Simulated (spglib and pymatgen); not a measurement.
```cif
data_C2B4Ir4La2
_chemical_formula_sum 'La2 B4 Ir4 C2'
_space_group_name_H-M_alt 'I4/mmm'
_space_group_IT_number 139
_space_group_name_Hall '-I 4 2'
_cell_length_a 3.89374
_cell_length_b 3.89374
_cell_length_c 10.51306
_cell_angle_alpha 90.000
_cell_angle_beta 90.000
_cell_angle_gamma 90.000
loop_
_atom_site_label
_atom_site_type_symbol
_atom_site_symmetry_multiplicity
_atom_site_Wyckoff_symbol
_atom_site_fract_x
_atom_site_fract_y
_atom_site_fract_z
_atom_site_occupancy
La1 La 2 a 0.00000 0.00000 0.00000 1
B1 B 4 e 0.00000 0.00000 0.35567 1
Ir1 Ir 4 d 0.00000 0.50000 0.25000 1
C1 C 2 b 0.00000 0.00000 0.50000 1
```

Problem. How many optical modes are there at Γ, of which symmetry, and which show in IR and Raman spectra?

Solution. Point group 4/mmm, 6 atoms in the primitive cell, 18 modes. Γ = A1g + B1g + 2Eg + 4A2u + 4Eu. Acoustic: A2u + Eu. IR active: 3A2u + 3Eu. Raman active: A1g + B1g + 2Eg. Silent: none. (Labels as in phonopy's character tables, standard setting.)

Problem. State what symmetry allows for the dielectric, piezoelectric and elastic tensors.

Solution. 
- Point group: 4/mmm
- Centre of inversion: yes
- Chiral (Sohncke) group: no
- Spontaneous polarisation: forbidden
- Dielectric tensor: 2 independent; non-zero ε11, ε22, ε33
- Piezoelectric tensor: all zero
- Elastic tensor: 6 independent; non-zero C11, C12, C13, C22, C23, C33, C44, C55, C66

(Cartesian frame: a along x, b in the xy plane; Voigt indices.)

Structure: Materials Project mp-5992, relaxed with DFT. Worked out with spglib and pymatgen to 0.01 Å.
